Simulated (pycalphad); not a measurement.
Source of the numbers: pycalphad with the COST 507 light-alloy database (1999); pressure 1 atm. The data set is of 1999 and partly superseded. Phase fractions are per mole of atoms.

Alloy Zr-15.4Al (at.%). At 1900 K the liquid holds 16 and the bcc solid 6.97 at.% Al; the final invariant liquid holds 29.8 at.%.

**Question.** Use the Scheil equation x_L = x₀ f_L^(k−1) with a constant partition coefficient to estimate the liquid left at the invariant point, and compare with a stepwise Scheil-Gulliver run on the full database.

**Answer.** k = 0.44, so f_L = (29.8/15.4)^(1/(k − 1)) ≈ 0.31. The stepwise run (steps of 4 K), in which k changes along the path, leaves 0.17 at 1649 K.
